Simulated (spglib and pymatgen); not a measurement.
An unreduced description of a crystal follows.

```cif
data_Br6Cs2Sb
_chemical_formula_sum 'Br6 Cs2 Sb1'
_space_group_name_H-M_alt 'P 1'
_space_group_IT_number 1
_cell_length_a 13.44624
_cell_length_b 7.76318
_cell_length_c 13.44624
_cell_angle_alpha 150.000
_cell_angle_beta 146.443
_cell_angle_gamma 54.736
loop_
_space_group_symop_operation_xyz
  'x, y, z'
loop_
_atom_site_label
_atom_site_type_symbol
_atom_site_fract_x
_atom_site_fract_y
_atom_site_fract_z
_atom_site_occupancy
Br1 Br 0.26898 0.36286 0.84707 1
Br2 Br 0.26898 0.34502 0.33815 1
Br3 Br 0.26898 0.85394 0.84707 1
Br4 Br 0.76006 0.85394 0.33815 1
Br5 Br 0.76006 0.83610 0.82923 1
Br6 Br 0.76006 0.34502 0.82923 1
Cs1 Cs 0.26452 0.84948 0.33815 1
Cs2 Cs 0.76452 0.34948 0.33815 1
Sb1 Sb 0.51452 0.09948 0.33815 1
```

**Question.** Determine the space group and list the independent atoms.

**Answer.** Cubic, point group m-3m, Pearson symbol cF36; the primitive cell holds 9 atoms. Sites, in one of the equivalent choices of origin:

Space group Fm-3m (No. 225); a = 10.9788 Å, b = 10.9788 Å, c = 10.9788 Å, α = 90.00°, β = 90.00°, γ = 90.00°

| atom | site | symmetry | x | y | z |
|---|---|---|---|---|---|
| Cs | 8c | -43m | 0.2500 | 0.2500 | 0.2500 |
| Sb | 4b | m-3m | 0.5000 | 0.5000 | 0.5000 |
| Br | 24e | 4m.m | 0.0000 | 0.0000 | 0.2545 |

Structure: Materials Project mp-28269, relaxed with DFT. (spglib and pymatgen; tolerance 0.01 Å.)
